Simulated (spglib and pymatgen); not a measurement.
Space group C2/m (No. 12); a = 19.5764 Å, b = 4.3391 Å, c = 6.2094 Å, α = 90.00°, β = 95.59°, γ = 90.00°

```tsv
atom	site	symmetry	x	y	z
Sr	4i	m	0.2384	0.0000	0.2564
Bi	4i	m	0.0797	0.5000	0.2747
Bi	4i	m	0.0976	0.0000	0.8260
O	4i	m	0.0933	0.0000	0.1737
O	4i	m	0.2983	0.5000	0.1423
O	4i	m	0.3204	0.0000	0.5926
O	4i	m	0.4099	0.0000	0.0678
```

How many optical modes are there at Γ, of which symmetry, and which show in IR and Raman spectra?

Point group 2/m, 14 atoms in the primitive cell, 42 modes. Γ = 14Ag + 7Bg + 7Au + 14Bu. Acoustic: Au + 2Bu. IR active: 6Au + 12Bu. Raman active: 14Ag + 7Bg. Silent: none. (Labels as in phonopy's character tables, standard setting.)

Structure: Materials Project mp-29048, relaxed with DFT. By spglib and pymatgen, symprec 0.01 Å.
